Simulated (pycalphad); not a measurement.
Source of the numbers: pycalphad with the COST 507 light-alloy database (1999); pressure 1 atm. These are 1990s assessments: newer ones move some temperatures and phases. Amounts are mole fractions of atoms.

### Question
Give the equilibrium state of Zn-58Sn (at.%) at 450 K.

### Answer
BCT_A5, fraction 0.583, with 99.48 Sn at.%; HCP_ZN, fraction 0.417, with 0.03 Sn at.%.

### Question
Give the equilibrium state of Zn-58Sn (at.%) at 500 K.

### Answer
LIQUID, fraction 0.712, with 81.4 Sn at.%; HCP_ZN, fraction 0.288, with 0.07 Sn at.%.

HCP_ZN is hcp (Zn); BCT_A5 is bct (Sn).
